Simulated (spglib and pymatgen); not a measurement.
The cell below is in an arbitrary setting: basis, origin, orientation and order of atoms are not standard.

```
CELL_PARAMETERS angstrom
      0.08450    10.18425    -4.16231
     -5.47630     6.63217   -12.96634
    -10.63309   -12.59549    -1.95163
ATOMIC_POSITIONS crystal
  Pr 0.32244 0.96677 0.71404
  Pr 0.85012 0.28045 0.71404
  Pr 0.69508 0.12181 0.71404
  Pr 0.32244 0.80813 0.21404
  Pr 0.16740 0.80813 0.71404
  Pr 0.16740 0.12181 0.21404
  Pr 0.85012 0.96677 0.21404
  Pr 0.69508 0.28045 0.21404
  Re 0.73284 0.69369 0.21404
  Re 0.00876 0.79429 0.96404
  Re 0.00876 0.29429 0.46404
  Re 0.00876 0.79429 0.46404
  Re 0.03164 0.39489 0.71404
  Re 0.28468 0.41777 0.71404
  Re 0.73284 0.67081 0.71404
  Re 0.03164 0.67081 0.21404
  Re 0.98588 0.69369 0.71404
  Re 0.00876 0.29429 0.96404
  Re 0.28468 0.39489 0.21404
  Re 0.98588 0.41777 0.21404
  Si 0.71276 0.86185 0.21404
  Si 0.66964 0.56585 0.21404
  Si 0.35074 0.12330 0.46404
  Si 0.00876 0.96528 0.46404
  Si 0.45948 0.31893 0.43940
  Si 0.66964 0.86185 0.71404
  Si 0.66678 0.96528 0.96404
  Si 0.00876 0.62330 0.46404
  Si 0.30476 0.56585 0.71404
  Si 0.66678 0.46528 0.46404
  Si 0.35074 0.62330 0.96404
  Si 0.34788 0.22673 0.71404
  Si 0.30476 0.22673 0.21404
  Si 0.55804 0.76965 0.98868
  Si 0.45948 0.31893 0.93940
  Si 0.71276 0.52273 0.71404
  Si 0.00876 0.46528 0.96404
  Si 0.00876 0.12330 0.96404
  Si 0.55804 0.76965 0.48868
  Si 0.34788 0.52273 0.21404
```

What is the symmetry of this crystal? Give space group, standard cell and sites.

Tetragonal, point group 4/mmm, Pearson symbol tP40; the primitive cell holds 40 atoms. Sites, in one of the equivalent choices of origin:

Space group P4/mnc (No. 128); a = 11.0023 Å, b = 11.0023 Å, c = 5.7807 Å, α = 90.00°, β = 90.00°, γ = 90.00°

```csv
atom,site,symmetry,x,y,z
Pr,8h,m..,0.2362,0.0775,0.0000
Si,8g,..2,0.1710,0.3290,0.2500
Si,4e,4..,0.0000,0.0000,0.2746
Si,8h,m..,0.4784,0.1824,0.0000
Re,8h,m..,0.3506,0.3735,0.0000
Re,4d,2.22,0.0000,0.5000,0.2500
```

Structure: Materials Project mp-1198710, relaxed with DFT. Worked out with spglib and pymatgen to 0.01 Å.
